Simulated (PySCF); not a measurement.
The same groups moved round the core (styrene silyl+vinyl). All species are isolated molecules in the gas phase. One relaxed conformer stands for each flexible species; it need not be the lowest. Strings in code marks are SMILES.

The HOMO–LUMO gap from two functionals at the same geometries (B3LYP-D3(BJ)/def2-SVP), both in PySCF: PBE-D3(BJ)/def2-TZVP and B3LYP-D3(BJ)/def2-TZVP. B3LYP has the VWN-RPA correlation part, as in Gaussian. 

```json
[
 {"species": "`C=CC(=C)c1ccc([SiH3])cc1` (C–C–C–C torsion -170°, C–C–C–C torsion -127°)", "PBE-D3(BJ)/def2-TZVP (eV)": "3.64"},
 {"species": "`c1c(cc([SiH3])cc1)C(=C)C=C` (C–C–C–C torsion 171°, C–C–C–C torsion 126°)", "PBE-D3(BJ)/def2-TZVP (eV)": "3.70"},
 {"species": "`c1c(/C(C=C)=C\\[SiH3])cccc1` (C–C–C–C torsion -174°, C–C–C–C torsion -118°)", "PBE-D3(BJ)/def2-TZVP (eV)": "3.53"},
 {"species": "`C=C/C(c1ccccc1)=C\\[SiH3]` (C–C–C–C torsion -167°, C–C–C–C torsion -127°)", "PBE-D3(BJ)/def2-TZVP (eV)": "3.38"},
 {"species": "`C=C/C=C(/[SiH3])c1ccccc1` (C–C–C–C torsion -180°, Si–C–C–C torsion -89°)", "PBE-D3(BJ)/def2-TZVP (eV)": "3.65"},
 {"species": "`C=C/C=C(\\[SiH3])c1ccccc1` (C–C–C–C torsion -178°, Si–C–C–C torsion -142°)", "PBE-D3(BJ)/def2-TZVP (eV)": "3.06"},
 {"species": "`c1cc(ccc1/C=C/C=C)[SiH3]` (C–C–C–C torsion 180°, C–C–C–C torsion -2°)", "PBE-D3(BJ)/def2-TZVP (eV)": "2.83"},
 {"species": "`C(/C=C/c1cc(ccc1)[SiH3])=C` (C–C–C–C torsion -180°, C–C–C–C torsion 1°)", "PBE-D3(BJ)/def2-TZVP (eV)": "2.89"},
 {"species": "`c1([SiH3])cc(ccc1)/C=C\\C=C` (C–C–C–C torsion -175°, C–C–C–C torsion -146°)", "PBE-D3(BJ)/def2-TZVP (eV)": "3.15"},
 {"species": "`c1(ccccc1[SiH3])/C=C/C=C` (C–C–C–C torsion 180°, C–C–C–C torsion -11°)", "PBE-D3(BJ)/def2-TZVP (eV)": "2.86"}
]
```

**Question.** What does B3LYP-D3(BJ)/def2-TZVP give for each?

**Answer.** 
- `C=CC(=C)c1ccc([SiH3])cc1` (C–C–C–C torsion -170°, C–C–C–C torsion -127°): 5.06
- `c1c(cc([SiH3])cc1)C(=C)C=C` (C–C–C–C torsion 171°, C–C–C–C torsion 126°): 5.14
- `c1c(/C(C=C)=C\[SiH3])cccc1` (C–C–C–C torsion -174°, C–C–C–C torsion -118°): 4.95
- `C=C/C(c1ccccc1)=C\[SiH3]` (C–C–C–C torsion -167°, C–C–C–C torsion -127°): 4.78
- `C=C/C=C(/[SiH3])c1ccccc1` (C–C–C–C torsion -180°, Si–C–C–C torsion -89°): 5.11
- `C=C/C=C(\[SiH3])c1ccccc1` (C–C–C–C torsion -178°, Si–C–C–C torsion -142°): 4.39
- `c1cc(ccc1/C=C/C=C)[SiH3]` (C–C–C–C torsion 180°, C–C–C–C torsion -2°): 4.10
- `C(/C=C/c1cc(ccc1)[SiH3])=C` (C–C–C–C torsion -180°, C–C–C–C torsion 1°): 4.17
- `c1([SiH3])cc(ccc1)/C=C\C=C` (C–C–C–C torsion -175°, C–C–C–C torsion -146°): 4.48
- `c1(ccccc1[SiH3])/C=C/C=C` (C–C–C–C torsion 180°, C–C–C–C torsion -11°): 4.14
Over these rows, drawn at random from the members with no instability flagged (it was tested for open shells, ions and some series alone), PBE minus B3LYP-D3(BJ): mean -1.36 eV, from -1.46 eV to -1.27 eV.
